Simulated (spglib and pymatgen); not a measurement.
Space group Fd-3m, origin choice 1 (No. 227); a = b = c = 6.8261 Å, α = β = γ = 90.00°

```tsv
atom	site	symmetry	x	y	z
Ti	8b	-43m	0.5000	0.5000	0.5000
Cr	16c	.-3m	0.1250	0.1250	0.1250
```

**Question.** List the strongest reflections for Cu Kα radiation (λ = 1.54184 Å).

**Answer.** Simulated powder pattern, Cu Kα, λ = 1.54184 Å (kinematic, ideal powder, no thermal factors, no anomalous dispersion; the 30 strongest lines at most, above 1 %, up to 2θ = 90°):

```csv
2θ (°),I/Imax (%),hkl
22.56,12,(111)
37.26,24,(220)
44.00,100,(311)
46.06,44,(222)
53.71,6.2,(400)
58.98,2.0,(331)
67.18,7.2,(422)
71.87,26,(511)+(333)
79.41,22,(440)
83.85,1.3,(531)
```

The structure is the DFT-relaxed one (GGA, GGA+U or r2SCAN) of Materials Project entry mp-1425. By spglib and pymatgen, symprec 0.01 Å.
